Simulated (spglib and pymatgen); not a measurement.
## CdF2: a form to analyse

```cif
data_Cd4F8
_chemical_formula_sum 'Cd4 F8'
_space_group_name_H-M_alt 'Pnma'
_space_group_IT_number 62
_space_group_name_Hall '-P 2ac 2n'
_cell_length_a 5.84457
_cell_length_b 3.56021
_cell_length_c 6.95001
_cell_angle_alpha 90.000
_cell_angle_beta 90.000
_cell_angle_gamma 90.000
loop_
_space_group_symop_operation_xyz
  'x, y, z'
  '-x, -y, -z'
  '-x+1/2, -y, z+1/2'
  'x+1/2, y, -z+1/2'
  'x+1/2, -y+1/2, -z+1/2'
  '-x+1/2, y+1/2, z+1/2'
  '-x, y+1/2, -z'
  'x, -y+1/2, z'
loop_
_atom_site_label
_atom_site_type_symbol
_atom_site_symmetry_multiplicity
_atom_site_Wyckoff_symbol
_atom_site_fract_x
_atom_site_fract_y
_atom_site_fract_z
_atom_site_occupancy
Cd1 Cd 4 c 0.24667 0.25000 0.39088 1
F1 F 4 c 0.14165 0.25000 0.07802 1
F2 F 4 c 0.01571 0.25000 0.66356 1
```

Problem. Treat the ions as point charges Cd +2, F -1: what are the Madelung potentials and the lattice sum per formula unit?

Solution. Ewald energy -30.77 eV per CdF2 (-2969 kJ/mol). Potentials: Cd (4c) -20.14 V, F (4c at 0.142, 0.250, 0.078) 10.97 V, F (4c at 0.016, 0.250, 0.664) 10.28 V (zero of potential: the cell average). This is the point-charge term alone, without repulsion, polarisation or covalency.

Structure: Materials Project mp-1101972, relaxed with DFT. Worked out with spglib and pymatgen to 0.01 Å.
